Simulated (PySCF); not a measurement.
Calculation: PBE-D3(BJ)/def2-TZVP // TPSS-D3(BJ)/def2-SVP (PySCF). All species are isolated molecules in the gas phase. One relaxed conformer stands for a flexible species; it need not be the lowest. 

Reference species: [Cd(N(CH3)2)(Br)] (neutral, multiplicity 1).

- LUMO: -2.39 eV
- coordination number: 2

Changed species: [Cd(N(CH3)2)2] (0 of 2 N(CH3)2 replaced by Br; the reference has 1 of 2 N(CH3)2 replaced by Br).

Problem. Predict the effect on the LUMO and coordination number.

Solution. the LUMO goes up by 0.86 eV, to -1.53 eV; the coordination number is nearly the same.
